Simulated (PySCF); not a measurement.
Bonds broken one at a time in the series HO-X. All species are isolated molecules in the gas phase. One relaxed conformer stands for each flexible species; it need not be the lowest. Strings in code marks are SMILES.

All values below come from PySCF 2.14.0 with PBE-D3(BJ)/def2-TZVP // B3LYP-D3(BJ)/def2-TZVP. 

```
species                                               highest occupied spin orbital (eV)
----------------------------------------------------  ----------------------------------
radical fragment (`[CH3]`)                                                         -5.38
radical fragment (`[OH]`)                                                          -7.16
whole molecule (`OC(C)C` (C–C–O–H torsion 178°))                                       –
radical fragment (`C[CH]O` (C–C–O–H torsion 177°))                                 -3.39
radical fragment (`C[C](C)O` (C–C–O–H torsion 175°))                               -3.23
whole molecule (`N#CO`)                                                                –
radical fragment (`[CH]=O`)                                                        -4.85
radical fragment (`[C](=O)OC` (C–O–C–O torsion 0°))                                -5.24
whole molecule (`O[SiH3]`)                                                             –
radical fragment (`C[Si](C)C`)                                                     -4.14
whole molecule (`OS` (H–O–S–H torsion 91°))                                            –
radical fragment (`[SH]`)                                                          -6.12
```
